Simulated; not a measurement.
Process, species as SMILES: C[Si](F)(F)F [trifluoro(methyl)silane] → [CH2][Si](F)(F)F + H atom (the C-H bond at the site shown breaks; other sites are not compared here)
Each molecule is optimised on its own at B3LYP-D3(BJ)/def2-TZVP, one conformer each, not searched for the lowest. Frequencies are from the program.

Wanted: bond dissociation energy (enthalpy at 298 K, with B3LYP-D3(BJ) rigid-rotor harmonic-oscillator terms), in eV. Valence correlation only, unless marked. Open shells are spin-unrestricted. Spin-orbit coupling is left out. Non-relativistic. Basis-set limits of correlation are two-point, X^-3; Hartree-Fock from the larger set (for Q and 5 zeta extrapolated as (X+1)exp(-9√X)).

```csv
level,program,bond dissociation energy (eV)
PBE/def2-TZVPD,unnamed code,4.35
BLYP/def2-TZVPD,unnamed code,4.32
```

Predict the CCSD(T)/CBS(cc-pV(Q+d)Z,cc-pV(5+d)Z) result.

4.46 eV, so BLYP/def2-TZVPD differs from it by -0.14 eV.
